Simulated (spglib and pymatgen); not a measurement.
Total pair distribution g(r) of the ideal crystal, all pairs weighted alike, broadened by a Gaussian of σ = 0.08 Å:

```tsv
r (Å)	g(r)
1.5	0.00
1.6	0.01
1.7	0.38
1.8	2.55
1.9	4.10
2.0	2.13
2.1	0.46
2.2	0.15
2.3	0.67
2.4	1.16
2.5	1.11
2.6	1.29
2.7	1.55
2.8	2.26
2.9	1.74
3.0	0.72
3.1	0.34
3.2	0.56
3.3	0.89
3.4	1.21
3.5	0.86
3.6	0.34
3.7	0.75
3.8	0.86
3.9	0.64
4.0	0.53
4.1	0.20
4.2	0.22
4.3	0.84
4.4	1.52
4.5	1.32
4.6	1.09
4.7	1.59
4.8	1.72
4.9	1.47
5.0	0.78
5.1	0.43
5.2	0.39
5.3	0.76
5.4	1.11
5.5	0.74
5.6	1.21
5.7	1.58
5.8	1.17
5.9	0.91
6.0	0.93
```

Problem. To which candidate does the pair distribution belong?
A) Rb2NiO2, I4/mmm (No. 139), a = b = 4.1549 Å, c = 13.0985 Å, α = β = γ = 90.00°
B) Cs2NiO2, I4/mmm (No. 139), a = b = 4.4043 Å, c = 13.5829 Å, α = β = γ = 90.00°
C) Ca(NiO2)4, R-3m, hexagonal axes (No. 166), a = b = 5.6656 Å, c = 16.6657 Å, α = β = 90.00°, γ = 120.00°
D) Ca3CdO4, Cmmm (No. 65), a = 6.7344 Å, b = 9.5584 Å, c = 3.3923 Å, α = β = γ = 90.00°

Solution. C, Ca(NiO2)4, R-3m, hexagonal axes (No. 166), a = b = 5.6656 Å, c = 16.6657 Å, α = β = 90.00°, γ = 120.00°

Other candidates: Cs2NiO2, DFT-relaxed, Materials Project mp-755100; Ca3CdO4, DFT-relaxed, Materials Project mp-755287; Rb2NiO2, DFT-relaxed, Materials Project mp-19167.

Coordinates from mp-18718 of the Materials Project (computed, not measured). (spglib and pymatgen; tolerance 0.01 Å.)
